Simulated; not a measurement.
A self-consistent single point of FeSnF6 (R-3, 8 atoms in the cell) with the unnamed code.

Computed with LDA (PW92), default PAW files made with PBE (plane waves; the unnamed code).

```
CELL_PARAMETERS angstrom
      2.74196     1.58307     4.65663
     -2.74196     1.58307     4.65663
      0.00000    -3.16614     4.65663
ATOMIC_POSITIONS crystal
  Fe 0.50000 0.50000 0.50000
  Sn 0.00000 0.00000 0.00000
  F  0.86289 0.23883 0.64987
  F  0.13711 0.76117 0.35013
  F  0.64987 0.86289 0.23883
  F  0.35013 0.13711 0.76117
  F  0.23883 0.64987 0.86289
  F  0.76117 0.35013 0.13711
```
Moments meant for the start (each program seeds them in its own way; μB, in the order of the atoms Fe Sn F F F F F F): 4.0 0.0 0.0 0.0 0.0 0.0 0.0 0.0.

Reference input (self-consistent single point, DFT, LDA (PW92), plane waves, default PAW files made with PBE): kpoints.mp_grid.grid = 5 5 5; hamiltonian.xc = lda; hamiltonian.pseudopotentials = {kind: paw} (the program's default PAW files); magnetization.spin_polarized = true; scf.occupations.method = cold; scf.occupations.width = 0.136 eV. This run's input differs from it in these lines:

Input for the unnamed code:
```diff
@@ -16,3 +16,3 @@
 kpoints:
-  mp_grid: { grid: [5, 5, 5] }
+  mp_grid: { grid: [4, 4, 4] }
 hamiltonian:
@@ -23,3 +23,3 @@
 scf:
-  occupations: { method: cold, width: 0.136 }
+  occupations: { method: cold, width: 0.03 }
 output:
```

The program printed (abridged):

```
SCF iter   1: F=—  HF=-15069.461436 eV  |F-HF|=—  |Δ(HF+E_count)|=         —  Δρ=1.68e-1 (↑8.36e-2 ↓1.68e-1)  dr2=7.34e1  dr2_m=2.37e0  M=3.680 μB ∫|m|=3.680 μB  β_m=0.30  ethr=3.10e-3  ⟨swp⟩=6.3  Hψ=5137  notcnv=0
Mixer restart at iter 1: flushing history
all-band conjugate gradients solve this SCF's bands
preconditioner: auto → none
   [... lines left out ...]
SCF iter  13: F=—  HF=-15062.437533 eV  |F-HF|=—  |Δ(HF+E_count)|=   5.01e-6  S|Δr|=    0.00e0  Δρ=3.59e-5 (↑2.07e-5 ↓3.59e-5)  dr2=3.26e-6  dr2_m=1.11e-7  M=4.031 μB ∫|m|=4.067 μB  β_m=0.42  ethr=8.53e-9  ⟨swp⟩=2.0  Hψ=2204  notcnv=0  defer=108
SCF iter  14: F=-15062.437532 eV  HF=-15062.437532 eV  |F-HF|=1.25e-8  |Δ(HF+E_count)|=   4.70e-7  S|Δr|=    0.00e0  Δρ=8.88e-6 (↑3.00e-6 ↓8.88e-6)  dr2=3.43e-8  dr2_m=2.42e-8  M=4.031 μB ∫|m|=4.067 μB  ethr=1.39e-10  ⟨swp⟩=11.4  Hψ=7192  notcnv=0
SCF 1 converged in 14 iterations: F = -15062.437532 eV  dr2 = 3.43e-8
Stability not checked (fill_not_monotonic)
Magnetization: 4.0313 μB (38.0156 up, 33.9844 down)
Absolute magnetization: 4.0635 μB (∫|ρ↑−ρ↓|, with the PAW one-centre terms)
Spin contamination: 0.0332 ħ² per cell (⟨S²⟩ above its minimum at these occupations)
Per-site moments (μB) at R_I (Å): [(3.4759523031408674, 0.8651540793902434), (-0.002798148587596287, 0.8262898212534515), (0.0389230141611076, 0.8262898212534515), (0.03892301416110746, 0.8262898212534519), (0.03892301416110796, 0.8262898212534515), [...]
Free energy (F): -15062.437532 eV
Internal energy: -15062.435915 eV  (E = F + TS)
   [... lines left out ...]
Fermi energy:    4.723489 eV
   [... lines left out ...]
  atom   8  F     -0.15859635    -0.43635990     0.15696265
--- Stress (GPa, compression-positive) ---
       -7.641885      -0.000082      -0.000000
        0.000082      -7.641885      -0.000000
        0.000000      -0.000000      -7.053961
  P = ⅓ Tr σ = -7.4459 GPa (-74.459 kbar)
  The stress holds the Pulay correction. Without it, at fixed plane waves, as pw.x and ABINIT print it: P = -8.3360 GPa
```

The run converged in 14 iterations. Against the reference run the free energy rises by 1.9 meV/atom, the pressure moves little (-7.54 to -7.45 GPa), the largest force goes from 0.458 to 0.490 eV/Å and the size of the net moment stays at 0.50 μB/atom.

The starting cell comes from a database of computed structures (which also holds hypothetical and non-ambient phases and stackings), without a prior relaxation at this level. With one magnetic atom in the cell only a parallel order is possible. With a pressure of about -7 GPa the cell is away from its equilibrium volume at this level. The unnamed code's pressure includes its estimate of the finite-basis (Pulay) stress. Without the estimate this run gives -8.34 GPa.
